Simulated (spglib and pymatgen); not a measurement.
```cif
data_B24Co84Hf8
_chemical_formula_sum 'Hf8 Co84 B24'
_space_group_name_H-M_alt 'Fm-3m'
_space_group_IT_number 225
_space_group_name_Hall '-F 4 2 3'
_cell_length_a 10.56161
_cell_length_b 10.56161
_cell_length_c 10.56161
_cell_angle_alpha 90.000
_cell_angle_beta 90.000
_cell_angle_gamma 90.000
loop_
_atom_site_label
_atom_site_type_symbol
_atom_site_symmetry_multiplicity
_atom_site_Wyckoff_symbol
_atom_site_fract_x
_atom_site_fract_y
_atom_site_fract_z
_atom_site_occupancy
Hf1 Hf 8 c 0.25000 0.25000 0.25000 1
Co1 Co 4 a 0.00000 0.00000 0.00000 1
Co2 Co 32 f 0.38531 0.38531 0.38531 1
Co3 Co 48 h 0.00000 0.16874 0.16874 1
B1 B 24 e 0.00000 0.00000 0.27477 1
```

Q: Compute the powder pattern for Fe Kα radiation (λ = 1.93735 Å).

A: Simulated powder pattern, Fe Kα, λ = 1.93735 Å (kinematic, ideal powder, no thermal factors, no anomalous dispersion; the 30 strongest lines at most, above 1 %, up to 2θ = 90°):

```csv
2θ (°),d (Å),I/Imax (%),hkl
21.14,5.281,28,(200)
30.07,3.734,25,(220)
35.42,3.184,1.1,(311)
37.05,3.049,4.0,(222)
48.43,2.362,88,(420)
53.40,2.156,81,(422)
56.92,2.033,100,(333)+(511)
62.51,1.867,42,(440)
65.72,1.785,26,(531)
66.78,1.760,2.7,(600)+(442)
70.91,1.670,16,(620)
73.94,1.611,2.7,(533)
74.94,1.592,25,(622)
81.84,1.479,1.5,(711)+(551)
86.68,1.411,9.5,(642)
```

Structure: Materials Project mp-1194066, relaxed with DFT. Worked out with spglib and pymatgen to 0.01 Å.
